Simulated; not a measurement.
Job for the program: R-PBE/def2-TZVPP on C3H6O (SMILES C1COC1).

Input for the program:
```yaml
crystal:
  periodic: [false, false, false]
  atoms:
    - {symbol: C, position_ang: [0.03681221, 0.74391888, -0.28577286]}
    - {symbol: C, position_ang: [-1.01855753, -0.17762542, 0.34943110]}
    - {symbol: O, position_ang: [-0.06261978, -1.25514543, 0.47992033]}
    - {symbol: C, position_ang: [0.98735164, -0.45242397, -0.10752501]}
    - {symbol: H, position_ang: [0.29010271, 1.62915084, 0.29375116]}
    - {symbol: H, position_ang: [-0.15850519, 1.03216837, -1.31650546]}
    - {symbol: H, position_ang: [-1.85601367, -0.45781042, -0.29469702]}
    - {symbol: H, position_ang: [-1.40363193, 0.13923359, 1.32211555]}
    - {symbol: H, position_ang: [1.36846214, -0.89954591, -1.02924858]}
    - {symbol: H, position_ang: [1.81659941, -0.30192052, 0.58853079]}
basis:
  gaussian:
    orbitals: def2-TZVPP
hamiltonian:
  xc: {name: PBE}
scf: {lower_state_search: off}
```

The head of its log:

```
WARN dft: RAYON_NUM_THREADS=1 ignored (pool sized by the plan → 1); use --threads N
Functional definition: PBE
these checks for a lower state are left out or cut short: stability, starts, cluster_reference, orbital_swaps, neighbouring_geometries, increment
integrals: 0.09 GiB planned
1045 factors; their error is unknown
mean field: 0.87 GiB planned
mean field evaluation 1: about -5240.3201 eV, gradient 6.5e1 eV
mean field evaluation 2: about -5222.6123 eV, gradient 1.1e2 eV
```

Task: Predict the final total energy.

Result: -192.9402 hartree.
